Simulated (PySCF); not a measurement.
C5H2O5. Atoms are numbered in the order given.

```xyz
12

O      2.4691    -0.3319     0.0000
C      1.2868    -0.0840     0.0000
C      0.2206    -1.0973     0.0000
O      0.4941    -2.4044     0.0000
C     -1.0262    -0.5416     0.0000
O     -2.2031    -1.1564     0.0000
C     -0.9382     0.9458     0.0000
O     -1.8426     1.7348     0.0000
C      0.5724     1.2751     0.0000
O      1.0717     2.3611     0.0000
H      1.4621    -2.4982     0.0000
H     -2.0679    -2.1152     0.0000
```
Charge 0, spin multiplicity 1.

Geometry optimised at ωB97X-D3(BJ)/def2-SVP. One conformer was computed; it need not be the lowest.

Level of theory: SMD-B3LYP/6-31G* run with PySCF.

Solvation free energies are E(SMD) − E(gas) at the gas-phase geometry, for 1 M in both phases. In vacuum the dipole moment is 5.56 D.

Q: Rank water, methanol, diethylether by solvation free energy, most negative first.

A: water (-14.9 kcal/mol), methanol (-13.6 kcal/mol), diethylether (-11.9 kcal/mol)
